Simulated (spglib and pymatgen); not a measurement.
```yaml
crystal:
  lattice:
    - [5.60072, -1.66431, 0.00000]
    - [5.60072, 1.66431, 0.00000]
    - [-1.83779, 0.00000, 5.26712]
  atoms:
    - { symbol: Lu, position: [0.61596, 0.61596, 0.31730] }
    - { symbol: Lu, position: [0.38404, 0.38404, 0.68270] }
    - { symbol: Mo, position: [0.85222, 0.85222, 0.13279] }
    - { symbol: Mo, position: [0.14778, 0.14778, 0.86721] }
    - { symbol: C, position: [0.27008, 0.27008, 0.24816] }
    - { symbol: C, position: [0.72992, 0.72992, 0.75184] }
    - { symbol: C, position: [0.00000, 0.00000, 0.00000] }
```

**Question.** Compute the reciprocal basis b1, b2, b3 (a_i·b_j = 2π δ_ij).

**Answer.** rows in 1/Å:
```
 0.5609  -1.8876   0.1957
 0.5609   1.8876   0.1957
 0.0000   0.0000   1.1929
```

Zone volume 2.526 Å⁻³.

**Question.** Reduce the Γ-centred 10×10×6 Monkhorst–Pack mesh by symmetry and time reversal: how many points are left?

**Answer.** 172 of 600.

Structure: Materials Project mp-973756, relaxed with DFT. By spglib and pymatgen, symprec 0.01 Å.
